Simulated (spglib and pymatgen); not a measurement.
Space group Immm (No. 71); a = 3.1521 Å, b = 4.5628 Å, c = 7.0992 Å, α = 90.00°, β = 90.00°, γ = 90.00°

```tsv
atom	site	symmetry	x	y	z
Fe	2a	mmm	0.0000	0.0000	0.0000
B	4h	m2m	0.0000	0.2066	0.5000
W	4j	mm2	0.0000	0.5000	0.2032
```

**Question.** Decompose the zone-centre vibrations into irreducible representations and say which are IR or Raman active.

**Answer.** Point group mmm, 5 atoms in the primitive cell, 15 modes. Γ = 2Ag + B1g + B2g + 2B3g + 3B1u + 3B2u + 3B3u. Acoustic: B1u + B2u + B3u. IR active: 2B1u + 2B2u + 2B3u. Raman active: 2Ag + B1g + B2g + 2B3g. Silent: none. (Labels as in phonopy's character tables, standard setting.)

**Question.** State what symmetry allows for the dielectric, piezoelectric and elastic tensors.

**Answer.** 
```
Item                                                                                   Result
------------------------  -------------------------------------------------------------------
Point group                                                                               mmm
Centre of inversion                                                                       yes
Chiral (Sohncke) group                                                                     no
Spontaneous polarisation                                                            forbidden
Dielectric tensor                                       3 independent; non-zero ε11, ε22, ε33
Piezoelectric tensor                                                                 all zero
Elastic tensor            9 independent; non-zero C11, C12, C13, C22, C23, C33, C44, C55, C66
```

(Cartesian frame: a along x, b in the xy plane; Voigt indices.)

Coordinates from mp-1068296 of the Materials Project (computed, not measured). Worked out with spglib and pymatgen to 0.01 Å.
